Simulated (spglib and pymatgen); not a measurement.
Space group R-3m, hexagonal axes (No. 166); a = b = 4.929 Å, c = 10.765 Å, α = β = 90.00°, γ = 120.00°

```csv
atom,site,symmetry,x,y,z
Mg,6c,3m,0.0000,0.0000,0.3743
Ni,9d,.2/m,0.5000,0.5000,0.5000
P,3a,-3m,0.0000,0.0000,0.0000
```

Question: How many optical modes are there at Γ, of which symmetry, and which show in IR and Raman spectra?

Answer: Point group -3m, 6 atoms in the primitive cell, 18 modes. Γ = A1g + Eg + A1u + 4A2u + 5Eu. Acoustic: A2u + Eu. IR active: 3A2u + 4Eu. Raman active: A1g + Eg. Silent: A1u. (Labels as in phonopy's character tables, standard setting.)

Coordinates from mp-8969 of the Materials Project (computed, not measured). By spglib and pymatgen, symprec 0.01 Å.
